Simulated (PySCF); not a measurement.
Gas-phase reaction: GeF4 + CF3 = GeF3 + CF4

Energies from PySCF (xtb for GFN2), thermal terms from the rigid-rotor harmonic-oscillator model, ideal gas at 1 bar. † marks an energy on the PBE0/def2-TZVP geometry and frequencies; other levels use their own. MP2 freezes the core. 6-31G* has spherical d functions here. Open shells (unrestricted): CF3 (multiplicity 2), GeF3 (multiplicity 2); the rest are closed-shell singlets. GFN2 has no spin-polarisation term. B3LYP is the form with VWN-RPA correlation. Ge: all electrons, no relativistic terms. GeF3: computed as isolated molecules; such fragments, hydroxides, amides, oligomers or adducts are transient or little studied in the gas. MP2 isn't extrapolated to the basis-set limit; its ΔH°(298 K) is -16.9 kJ in def2-SVP and 0.6 kJ in def2-TZVPP. The harmonic model lacks anharmonicity and excited electronic states, which grow with temperature; levels with a mode under 35 cm⁻¹ are left out.

ΔH° and ΔS° at 298 K: B3LYP/6-31G* -41 kJ, -6 J/K; GFN2-xTB -158 kJ, 2 J/K; M06-2X/def2-TZVP† -6 kJ, -6 J/K; MP2/def2-TZVPP† 1 kJ, -6 J/K.

Task: With the heat capacities included, give log10 K (1 bar) at 1000, 1200, 1400, 1600, 1800 K from B3LYP/6-31G*, GFN2-xTB, M06-2X/def2-TZVP†, MP2/def2-TZVPP†.

Result: 
```csv
T (K),B3LYP/6-31G*,GFN2-xTB,M06-2X/def2-TZVP†,MP2/def2-TZVPP†
1000,1.8,8.4,-0.1,-0.4
1200,1.4,7.0,-0.2,-0.4
1400,1.1,6.0,-0.2,-0.5
1600,0.9,5.2,-0.3,-0.5
1800,0.8,4.7,-0.3,-0.5
```
